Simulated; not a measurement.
# Changed inputs in constrained RPA: Rb2WBr6 (started from the K2PtCl6 type) (Fm-3m)

Aim: hold the target of a cRPA run on Rb2WBr6 (started from the K2PtCl6 type) (Fm-3m) and move one thing at a time.

Method: constrained RPA on LDA, plane waves, PAW.

The structure was built from a prototype and need not be the compound's stable phase.

**1. The structure**

The structure is cubic, space group Fm-3m (No. 225). Conventional cell: a = 10.059 Å, b = 10.059 Å, c = 10.059 Å, α = 90.00°, β = 90.00°, γ = 90.00°. Nearest to Rb lie 12 Br at 3.56 Å. Nearest to W lie 6 Br at 2.49 Å. Br has 1 W at 2.49 Å and 4 Rb at 3.56 Å nearest. Farther neighbours and most contacts between anions are not listed.

The structure was relaxed with LDA. The structure type comes from a generator and need not be one that this composition takes. The structure was generated from a model, not taken from a measurement. The runs that relaxed it are not among those shown. The program's search for lower electronic states was switched off, so nothing shows that the state found is the lowest. Spin-orbit coupling is left out unless a step names it. The default PAW set here is soft_2. Its files were made with PBE.

**2. Base: W t2g, bands v1 to c2, 2×2×2 mesh, medium accuracy**

Constrained RPA screens the interaction with every transition except those inside the target bands, which a later many-body model would treat itself.

Input file input.yaml:

```yaml
crystal:
  lattice:
    - [5.02965074, 0.0, 5.02965074]
    - [5.02965074, 5.02965074, 0.0]
    - [0.0, 5.02965074, 5.02965074]
  atoms:
    - { symbol: Rb, position: [0.25, 0.25, 0.25] }
    - { symbol: Rb, position: [0.75, 0.75, 0.75] }
    - { symbol: W, position: [0.0, 0.0, 0.0] }
    - { symbol: Br, position: [0.247840372, 0.247840372, 0.752159628] }
    - { symbol: Br, position: [0.752159628, 0.752159628, 0.247840372] }
    - { symbol: Br, position: [0.247840372, 0.752159628, 0.247840372] }
    - { symbol: Br, position: [0.752159628, 0.247840372, 0.752159628] }
    - { symbol: Br, position: [0.752159628, 0.247840372, 0.247840372] }
    - { symbol: Br, position: [0.247840372, 0.752159628, 0.752159628] }
kpoints:
  mp_grid: { grid: [4, 4, 4] }
hamiltonian:
  xc: lda
scf:
  occupations: { method: gaussian, width: 0.08 }
  n_extra_bands: 19
  max_iter: 150
  lower_state_search: "off"
output:
  crpa:
    kmesh: [2, 2, 2]
    target_bands: [v1, c2]
    projections: [{ species: W, l: d, shell: 5, orbitals: [dxz, dyz, dxy] }]
  local_orbitals:
    kmesh: [4, 4, 4]
    orbitals: [{ species: W, l: d, shell: 5, orbitals: [dxz, dyz, dxy] }]
    window: { bands: [v1, c2] }
    seedname: lo
```

On the command line:

```
$ dft run input.yaml --threads 4 --pin off --max-ram 14745MiB --backend cpu --events-out ev --progress --plain --runs-dir out
```

Numbers of over 12 decimals in the logs are rounded to 6 here.

The log of the run:

```text
scf.n_extra_bands = 19 over 37 filled bands (N_el = 74.0): the run solves 56 bands
Engine: dft, aarch64-unknown-linux-gnu
Pseudopotentials: kind: paw
Pseudopotential: Rb, paw, valence charge 9, recommended cutoff 420 eV (normal), Rb.paw
Pseudopotential: W, paw, valence charge 14, recommended cutoff 420 eV (normal), W.paw
Pseudopotential: Br, paw, valence charge 7, recommended cutoff 420 eV (normal), Br.paw
Functional definition: SPW92
  exchange = slater_x
  correlation = pw_c
Crystal: 9 atoms, lattice volume = 254.474 Å³
Basis set: ecut = 420 eV, 4957 PW (Γ)
Bands: 56, of which v1, the nominal top of the filled ones, is band 37 counted from 1 (36 counted from 0)
Symmetry: 48 space group operations
Space group: Fm-3m (ITA 225), of the structure as read, at distance tolerance 6.3e-5 Å
k-points: 8 of 64
Non-local potential: Rb, projectors of the file, l = 0: 3, l = 1: 2, l = 2: 2
Non-local potential: W, projectors of the file, l = 0: 3, l = 1: 2, l = 2: 2, l = 3: 1
Non-local potential: Br, projectors of the file, l = 0: 2, l = 1: 2, l = 2: 2
PAW form: soft (Blöchl's): semilocal exchange-correlation on the pseudo side does not see the compensation charge
PAW frozen core: Rb, regenerated for the run's functional, and the local potential with it (the file was generated under x = pbe(κ = 0.804, μ = 0.219515), c = pbe(β = 0.066725))
PAW frozen core: W, regenerated for the run's functional, and the local potential with it (the file was generated under x = pbe(κ = 0.804, μ = 0.219515), c = pbe(β = 0.066725))
PAW frozen core: Br, regenerated for the run's functional, and the local potential with it (the file was generated under x = pbe(κ = 0.804, μ = 0.219515), c = pbe(β = 0.066725))
PAW one-centre angular grid: Rb, 110 points (default); XC on 64 Gauss nodes
PAW one-centre angular grid: W, 590 points (default); XC on 64 Gauss nodes
PAW one-centre angular grid: Br, 110 points (default); XC on 64 Gauss nodes
Initial density: superposition of atomic densities (neutral atoms: chi_scale 0, normalization atom), corrected by the library's trained network
Initial wavefunctions: pseudopotential atomic-orbital guess
Functional: x = slater, c = lda
SCF iter   1: F=—  HF=-32643.850029 eV  |F-HF|=—  |Δ(HF+E_count)|=         —  Δρ=4.67e-3  dr2=5.42e-2  ethr=1.77e-3  ⟨swp⟩=7.8  Hψ=2358  notcnv=0  defer=45
preconditioner: auto → Resta (q_TF=auto, 2.221 Å⁻¹)  ε∞=3.2  [insulator: Δε(μ)=0.093 eV  Ē_g=12.404 eV  σ=0.080 eV  W_gap=0.59  n_scr=58 (ndim 8)  ℏωp=18.3 eV  f_vac=0.008  D(μ)=6.21/eV (n_scr^D=50)  ε∞_Penn≈3.2]
SCF iter   2: F=—  HF=-32643.845980 eV  |F-HF|=—  |Δ(HF+E_count)|=   4.05e-3  Δρ=2.75e-3  dr2=2.13e-2  ethr=7.33e-5  ⟨swp⟩=1.8  Hψ=526  notcnv=0  defer=62
SCF iter   3: F=—  HF=-32643.842905 eV  |F-HF|=—  |Δ(HF+E_count)|=   3.08e-3  Δρ=3.17e-4  dr2=7.23e-4  ethr=2.88e-5  ⟨swp⟩=2.2  Hψ=484  notcnv=0  defer=62
SCF iter   4: F=—  HF=-32643.842823 eV  |F-HF|=—  |Δ(HF+E_count)|=   8.18e-5  Δρ=8.48e-5  dr2=2.54e-5  ethr=9.78e-7  ⟨swp⟩=2.1  Hψ=518  notcnv=0  defer=62
SCF iter   5: F=—  HF=-32643.842827 eV  |F-HF|=—  |Δ(HF+E_count)|=   4.47e-6  Δρ=2.08e-5  dr2=2.29e-6  ethr=3.43e-8  ⟨swp⟩=2.1  Hψ=559  notcnv=0  defer=62
SCF iter   6: F=—  HF=-32643.842827 eV  |F-HF|=—  |Δ(HF+E_count)|=   1.39e-7  Δρ=5.43e-6  dr2=2.05e-7  ethr=3.09e-9  ⟨swp⟩=2.0  Hψ=558  notcnv=0  defer=62
SCF iter   7: F=-32643.842827 eV  HF=-32643.842827 eV  |F-HF|=3.92e-9  |Δ(HF+E_count)|=   1.62e-8  Δρ=1.18e-6  dr2=6.02e-9  ethr=1.35e-10  ⟨swp⟩=13.8  Hψ=2201  notcnv=0
SCF 1 converged in 7 iterations: F = -32643.842827 eV  dr2 = 6.02e-9
[...]
NSCF: frozen V_eff on 11 k-points
NSCF: frozen V_eff on 3 k-points
[...]
cRPA screening: q 1/8
cRPA screening: q 2/8
cRPA screening: q 6/8 (q-point 4)
SCF converged after 7 iterations
Free energy (F): -32643.842827 eV
Harris-Foulkes:  -32643.842827 eV  (|F-HF|=3.92e-9)
Internal energy: -32643.822711 eV  (E = F + TS)
E sigma→0 (E₀):  -32643.832769 eV
Entropy (-TS):   -0.020116 eV (-2.235 meV/atom)
Fermi energy:    6.224341 eV
--- Per-component energies (eV) ---
  E_band       = -487.656051
  E_kinetic    = 1643.612721
  E_local      = -3914.543850  (includes V_loc(G=0)·N_el)
  E_nonlocal   = 793.541212
  E_hartree    = 1207.919698
  E_xc         = -2091.796230
  E_vxc        = -1142.507808  (∫ρ·V_xc dr)
  E_paw        = -26321.792605  (= ΣΔE_a)
  E_vpaw       = -283.595987  (= ΣTr[D̂ρ^β])
  E_aug_tail   = -0.000065  (compensation charges beyond the density's cutoff)
  E_ewald      = -3962.828331
  E_core_change = 2.064739  (= ΣΔE_core)
  E_smearing   = -0.020116  (= −TS)
  E_closure    = -0.000000  (closes the sum)
  Σ components = -32643.842827   (vs F -32643.842827, Δ=0.00e0)
--- Band table (eV; the first three rows and the last of 8) ---
  k-point 0: bands = [... 33 lower, 4.4245, 4.4245, 4.4245, 5.9463, 5.9463, 5.9463, 8.9338, 9.6712, ... 15 higher]
  k-point 1: bands = [... 33 lower, 4.1115, 4.1115, 4.2430, 6.0771, 6.1724, 6.1724, 9.4008, 9.4008, ... 15 higher]
  k-point 2: bands = [... 33 lower, 3.9223, 4.0319, 4.0319, 6.1430, 6.3281, 6.3281, 9.2062, 9.2062, ... 15 higher]
  k-point 7: bands = [... 33 lower, 3.5245, 3.9047, 3.9047, 6.3474, 6.3474, 6.7488, 8.4869, 9.3093, ... 15 higher]
--- cRPA (band scheme, projected local orbitals): target bands 37..39 (1-based), 3 Wannier function(s), 2×2×2 mesh, 78 bands' worth read of 83 solved, ecut_chi 136.0 eV, v(q+G=0) probe_charge, pair densities all_electron ---
  bands read: the sum over 78 bands ends inside a degenerate multiplet in 5 slots, whose members it reads at an even weight; the widest, k=0: bands 78 to 80 (counted from 1) at 1/3 each
  χ-basis size per q: N_G = 912..941
  window electrons = 2.0000, filled by tetrahedron_uncorrected; constrained ε̄⁻¹(q = 0, 0) head = 0.214062; min gauge Gram eig = 0.6724
  Kanamori averages over each shell's own Wannier functions (sites counted from 0, functions from 1):
    Site 2, 5D, 3 of 5 d orbitals (Wannier functions 1, 2, 3; wannier90's mr 2, 3, 5):
      screened: U = 2.6412 eV, U' = 2.1082 eV, J = 0.2293 eV
      screened, to within: U = 4.4e-3 eV, U' = 4.4e-3 eV, J = 3.6e-4 eV
      bare: V = 9.7003 eV, V' = 8.9367 eV, J = 0.3323 eV
  Hermiticity witness max|P − P†| over intra, direct and exchange elements: 4.44e-15 eV (screened), 1.59e-26 eV (bare)
  Reality witness max|Im| over intra, direct and exchange elements: 2.05e-17 eV (screened), 7.45e-17 eV (bare)
```

Run time: 20 s. Hardware: 4 threads of Arm Neoverse V2, shared host; peak memory 1.1 GiB; 74 s of CPU time.

Numbers from this step:

```
U                                                 : 2.641 eV
U prime (inter-orbital)                           : 2.108 eV
J                                                 : 0.2293 eV
bare V                                            : 9.700 eV
bare J                                            : 0.3323 eV
stated bound on U                                 : 0.004343 eV
U over bare V                                     : 0.2723
electrons in the window                           : 2.000
head of the constrained inverse dielectric matrix : 0.2141
least eigenvalue of the projection's overlap      : 0.6724
target functions                                  : 3
bands in the sums                                 : 78
r.m.s. miss of the model bands                    : 0.003657 eV
width of the target bands                         : 0.8661 eV
weight of the projected orbitals in the window    : 0.7067
```

On the W t2g shell, screening brings the on-site interaction from 9.7 eV down to U = 2.64 eV.

**3. Changed: 4×4×4 mesh**

input.yaml: that of step 2 with these lines changed.

```diff
@@ -26,9 +26,4 @@
   crpa:
-    kmesh: [2, 2, 2]
+    kmesh: [4, 4, 4]
     target_bands: [v1, c2]
     projections: [{ species: W, l: d, shell: 5, orbitals: [dxz, dyz, dxy] }]
-  local_orbitals:
-    kmesh: [4, 4, 4]
-    orbitals: [{ species: W, l: d, shell: 5, orbitals: [dxz, dyz, dxy] }]
-    window: { bands: [v1, c2] }
-    seedname: lo
```

The log of the run:

```text
[...]
Crystal: 9 atoms, lattice volume = 254.474 Å³
Basis set: ecut = 420 eV, 4957 PW (Γ)
Bands: 56, of which v1, the nominal top of the filled ones, is band 37 counted from 1 (36 counted from 0)
Symmetry: 48 space group operations
[...]
k-points: 8 of 64
[...]
SCF iter   1: F=—  HF=-32643.850029 eV  |F-HF|=—  |Δ(HF+E_count)|=         —  Δρ=4.67e-3  dr2=5.42e-2  ethr=1.77e-3  ⟨swp⟩=7.8  Hψ=2358  notcnv=0  defer=45
[...]
SCF iter   7: F=-32643.842827 eV  HF=-32643.842827 eV  |F-HF|=3.92e-9  |Δ(HF+E_count)|=   1.62e-8  Δρ=1.18e-6  dr2=6.02e-9  ethr=1.35e-10  ⟨swp⟩=13.8  Hψ=2201  notcnv=0
SCF 1 converged in 7 iterations: F = -32643.842827 eV  dr2 = 6.02e-9
[...]
NSCF: frozen V_eff on 8 k-points
[...]
cRPA screening: q 1/64
cRPA screening: q 2/64
cRPA screening: q 10/64 (q-point 3)
cRPA screening: q 14/64 (q-point 6)
cRPA screening: q 20/64 (q-point 7)
cRPA screening: q 44/64 (q-point 8)
cRPA screening: q 56/64 (q-point 11)
cRPA screening: q 59/64 (q-point 28)
SCF converged after 7 iterations
Free energy (F): -32643.842827 eV
[...]
Internal energy: -32643.822711 eV  (E = F + TS)
E sigma→0 (E₀):  -32643.832769 eV
Entropy (-TS):   -0.020116 eV (-2.235 meV/atom)
Fermi energy:    6.224341 eV
[...]
--- Band table (eV; the first three rows and the last of 8) ---
  k-point 0: bands = [... 33 lower, 4.4245, 4.4245, 4.4245, 5.9463, 5.9463, 5.9463, 8.9338, 9.6712, ... 15 higher]
  k-point 1: bands = [... 33 lower, 4.1115, 4.1115, 4.2430, 6.0771, 6.1724, 6.1724, 9.4008, 9.4008, ... 15 higher]
  k-point 2: bands = [... 33 lower, 3.9223, 4.0319, 4.0319, 6.1430, 6.3281, 6.3281, 9.2062, 9.2062, ... 15 higher]
  k-point 7: bands = [... 33 lower, 3.5245, 3.9047, 3.9047, 6.3474, 6.3474, 6.7488, 8.4869, 9.3093, ... 15 higher]
[...]
χ-basis size per q: N_G = 902..941
[...]
Site 2, 5D, 3 of 5 d orbitals (Wannier functions 1, 2, 3; wannier90's mr 2, 3, 5):
      screened: U = 2.5653 eV, U' = 2.0480 eV, J = 0.2225 eV
      screened, to within: U = 3.9e-3 eV, U' = 3.9e-3 eV, J = 3.4e-4 eV
      bare: V = 9.4415 eV, V' = 8.6909 eV, J = 0.3246 eV
[...]
```

Wall time 3.3 min (4 threads); peak memory 1.5 GiB.

Numbers from this step:

* U: 2.565 eV
* U prime (inter-orbital): 2.048 eV
* J: 0.2225 eV
* bare V: 9.442 eV
* bare J: 0.3246 eV
* stated bound on U: 0.003821 eV
* U over bare V: 0.2717
* electrons in the window: 2.000
* head of the constrained inverse dielectric matrix: 0.2568
* least eigenvalue of the projection's overlap: 0.6724
* target functions: 3
* bands in the sums: 78
* width of the target bands: 0.8661 eV
* weight of the projected orbitals in the window: 0.7067

On the W t2g shell, screening brings the on-site interaction from 9.4 eV down to U = 2.57 eV.

**4. Changed: accuracy low**

input.yaml: that of step 3 with these lines changed.

```diff
@@ -26,4 +26,5 @@
   crpa:
-    kmesh: [4, 4, 4]
+    kmesh: [2, 2, 2]
     target_bands: [v1, c2]
     projections: [{ species: W, l: d, shell: 5, orbitals: [dxz, dyz, dxy] }]
+    accuracy: low
```

The log of the run:

```text
[...]
Crystal: 9 atoms, lattice volume = 254.474 Å³
Basis set: ecut = 420 eV, 4957 PW (Γ)
Bands: 56, of which v1, the nominal top of the filled ones, is band 37 counted from 1 (36 counted from 0)
Symmetry: 48 space group operations
[...]
k-points: 8 of 64
[...]
k-point 7: bands = [... 33 lower, 3.5245, 3.9047, 3.9047, 6.3474, 6.3474, 6.7488, 8.4869, 9.3093, ... 15 higher]
[...]
χ-basis size per q: N_G = 912..941
[...]
Site 2, 5D, 3 of 5 d orbitals (Wannier functions 1, 2, 3; wannier90's mr 2, 3, 5):
      screened: U = 2.6324 eV, U' = 2.1022 eV, J = 0.2282 eV
      screened, to within: U = 5.0e-2 eV, U' = 5.0e-2 eV, J = 4.3e-3 eV
      bare: V = 9.7003 eV, V' = 8.9367 eV, J = 0.3323 eV
[...]
[key lines of the parts left out:]
SCF converged after 7 iterations
Free energy (F): -32643.842827 eV
Fermi energy:    6.224341 eV
```

Run time: 11 s. Hardware: 4 threads; peak memory 1 GiB; 38 s of CPU time.

This step gave:

| Quantity | Value |
| --- | --- |
| U | 2.632 eV |
| U prime (inter-orbital) | 2.102 eV |
| J | 0.2282 eV |
| bare V | 9.700 eV |
| bare J | 0.3323 eV |
| stated bound on U | 0.04998 eV |
| U over bare V | 0.2714 |
| electrons in the window | 2.000 |
| head of the constrained inverse dielectric matrix | 0.2136 |
| least eigenvalue of the projection's overlap | 0.6724 |
| target functions | 3 |
| bands in the sums | 78 |
| width of the target bands | 0.8661 eV |
| weight of the projected orbitals in the window | 0.7067 |

On the W t2g shell, screening brings the on-site interaction from 9.7 eV down to U = 2.63 eV.

**5. Changed: smooth pair densities**

input.yaml: that of step 4 with these lines changed.

```diff
@@ -29,2 +29,2 @@
     projections: [{ species: W, l: d, shell: 5, orbitals: [dxz, dyz, dxy] }]
-    accuracy: low
+    pair_densities: pseudo
```

The log of the run:

```text
[...]
Crystal: 9 atoms, lattice volume = 254.474 Å³
Basis set: ecut = 420 eV, 4957 PW (Γ)
Bands: 56, of which v1, the nominal top of the filled ones, is band 37 counted from 1 (36 counted from 0)
Symmetry: 48 space group operations
[...]
k-points: 8 of 64
[...]
χ-basis size per q: N_G = 912..941
[...]
Site 2, 5D, 3 of 5 d orbitals (Wannier functions 1, 2, 3; wannier90's mr 2, 3, 5):
      screened: U = 2.6537 eV, U' = 2.1066 eV, J = 0.2355 eV
      screened, to within: U = 3.1e-3 eV, U' = 3.1e-3 eV, J = 1.5e-4 eV
      screened, sum over states alone: U = 2.8256 eV, U' = 2.1808 eV, J = 0.2718 eV
      bare: V = 9.7003 eV, V' = 8.9367 eV, J = 0.3323 eV
[...]
[key lines of the parts left out:]
SCF converged after 7 iterations
Free energy (F): -32643.842827 eV
Fermi energy:    6.224341 eV
```

Elapsed: 15 s, on 4 threads; peak memory 0.9 GiB; 54 s of CPU time.

This step gave:

| Property | Result |
| --- | --- |
| U | 2.654 eV |
| U prime (inter-orbital) | 2.107 eV |
| J | 0.2355 eV |
| bare V | 9.700 eV |
| bare J | 0.3323 eV |
| stated bound on U | 0.003022 eV |
| U over bare V | 0.2736 |
| electrons in the window | 2.000 |
| head of the constrained inverse dielectric matrix | 0.2142 |
| least eigenvalue of the projection's overlap | 0.6724 |
| target functions | 3 |
| bands in the sums | 78 |
| width of the target bands | 0.8661 eV |
| weight of the projected orbitals in the window | 0.7067 |

On the W t2g shell, screening brings the on-site interaction from 9.7 eV down to U = 2.65 eV.

[end of part 1 of 2]

[Paths, hosts, dates, memory and timing lines, banners, echoed tables and standing remarks are left out of the program output.]

[Logs are printed without paths, hosts, clocks, repeated set-up lines and the standing remarks that a program may print on its own settings, such as how far it seeks lower states.]

[Runs of the session that timed out or met a known fault of the program may be left out.]

[Hosts, paths, dates, database ids (printed as entryN), source tags and the programs' standing remarks are cut or masked in the printed files.]
